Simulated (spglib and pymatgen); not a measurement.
# Nd₂SeOF₂ in P6₃/m

Space group P6₃/m (No. 176); a = b = 13.9258 Å, c = 3.9081 Å, α = β = 90.00°, γ = 120.00°

```tsv
atom	site	symmetry	x	y	z
Nd	6h	m..	0.1186	0.6029	0.2500
Nd	6h	m..	0.0550	0.2897	0.2500
Se	6h	m..	0.4872	0.2819	0.2500
O	6h	m..	0.4276	0.0149	0.2500
F	6h	m..	0.2107	0.1087	0.2500
F	6h	m..	0.2482	0.3160	0.2500
```

### Question
Generate every atomic position in the conventional cell.

### Answer
36 atoms, in fractional coordinates:

```
atom       x       y       z
----  ------  ------  ------
Nd    0.1186  0.6029  0.2500
Nd    0.3971  0.5157  0.2500
Nd    0.4843  0.8814  0.2500
Nd    0.5157  0.1186  0.7500
Nd    0.6029  0.4843  0.7500
Nd    0.8814  0.3971  0.7500
Nd    0.0550  0.2897  0.2500
Nd    0.2347  0.9450  0.2500
Nd    0.2897  0.2347  0.7500
Nd    0.7103  0.7653  0.2500
Nd    0.7653  0.0550  0.7500
Nd    0.9450  0.7103  0.7500
Se    0.2053  0.4872  0.7500
Se    0.2819  0.7947  0.7500
Se    0.4872  0.2819  0.2500
Se    0.5128  0.7181  0.7500
Se    0.7181  0.2053  0.2500
Se    0.7947  0.5128  0.2500
O     0.0149  0.5873  0.7500
O     0.4127  0.4276  0.7500
O     0.4276  0.0149  0.2500
O     0.5724  0.9851  0.7500
O     0.5873  0.5724  0.2500
O     0.9851  0.4127  0.2500
F     0.1020  0.2107  0.7500
F     0.1087  0.8980  0.7500
F     0.2107  0.1087  0.2500
F     0.7893  0.8913  0.7500
F     0.8913  0.1020  0.2500
F     0.8980  0.7893  0.2500
F     0.0678  0.7518  0.2500
F     0.2482  0.3160  0.2500
F     0.3160  0.0678  0.7500
F     0.6840  0.9322  0.2500
F     0.7518  0.6840  0.7500
F     0.9322  0.2482  0.7500
```

The structure is the DFT-relaxed one (GGA, GGA+U or r2SCAN) of Materials Project entry mp-1194517. By spglib and pymatgen, symprec 0.01 Å.
